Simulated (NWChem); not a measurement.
```
          SMILES    formula       geometry optimised at
-  -------------  ---------  --------------------------
A   C=CO[SiH2]Cl  C2H5ClOSi               PBE0/def2-SVP
B  C1C=CC(=O)C=1      C5H4O               PBE0/def2-SVP
C     C#CC[SiH3]     C3H6Si  B3LYP/6-31G* (spherical d)
D     C#CC1=COC1      C5H4O               PBE0/def2-SVP
```

**Question.** Rank by dipole moment, lowest first, as NWChem gives it at B3LYP/def2-TZVP. Flexible species stand in one conformer each, which need not be the lowest.

**Answer.** D (0.41 D), C (0.70 D), A (1.17 D), B (3.26 D)
